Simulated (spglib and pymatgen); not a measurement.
**Sm₂Al₂Fe₁₅ structure problem**

The cell below is in an arbitrary setting: basis, origin, orientation and order of atoms are not standard.

```yaml
crystal:
  lattice:
    - [3.67846, 3.71031, -8.17380]
    - [-4.67276, -4.05148, 1.81475]
    - [0.04423, 9.00140, -8.75618]
  atoms:
    - { symbol: Al, position: [0.73017, 0.75432, 0.63735] }
    - { symbol: Al, position: [0.73017, 0.75432, 0.84093] }
    - { symbol: Fe, position: [0.43953, 0.17304, 0.73914] }
    - { symbol: Fe, position: [0.22938, 0.75432, 0.58108] }
    - { symbol: Fe, position: [0.23017, 0.75432, 0.23914] }
    - { symbol: Fe, position: [0.43953, 0.04496, 0.02978] }
    - { symbol: Fe, position: [0.02081, 0.33560, 0.73914] }
    - { symbol: Fe, position: [0.02081, 0.46368, 0.44850] }
    - { symbol: Fe, position: [0.73017, 0.25353, 0.08029] }
    - { symbol: Fe, position: [0.14889, 0.46368, 0.02978] }
    - { symbol: Fe, position: [0.23096, 0.75432, 0.89720] }
    - { symbol: Fe, position: [0.73017, 0.25511, 0.39799] }
    - { symbol: Fe, position: [0.23017, 0.25432, 0.73914] }
    - { symbol: Fe, position: [0.23096, 0.25511, 0.08029] }
    - { symbol: Fe, position: [0.73017, 0.25432, 0.73914] }
    - { symbol: Fe, position: [0.22938, 0.25353, 0.39799] }
    - { symbol: Fe, position: [0.31145, 0.04496, 0.44850] }
    - { symbol: Sm, position: [0.73017, 0.75432, 0.39237] }
    - { symbol: Sm, position: [0.73017, 0.75432, 0.08591] }
```

Question: Determine the space group and list the independent atoms.

Answer: Trigonal, point group -3m, Pearson symbol hR19; the primitive cell holds 19 atoms. Sites, in one of the equivalent choices of origin:

Space group R-3m, hexagonal axes (No. 166); a = b = 8.489 Å, c = 12.558 Å, α = β = 90.00°, γ = 120.00°

| atom | site | symmetry | x | y | z |
|---|---|---|---|---|---|
| Sm | 6c | 3m | 0.0000 | 0.0000 | 0.3468 |
| Al | 6c | 3m | 0.0000 | 0.0000 | 0.1018 |
| Fe | 9d | .2/m | 0.5000 | 0.5000 | 0.5000 |
| Fe | 18f | .2 | 0.0000 | 0.2906 | 0.0000 |
| Fe | 18h | .m | 0.5003 | 0.0005 | 0.1586 |

Coordinates from mp-1188423 of the Materials Project (computed, not measured). Worked out with spglib and pymatgen to 0.01 Å.
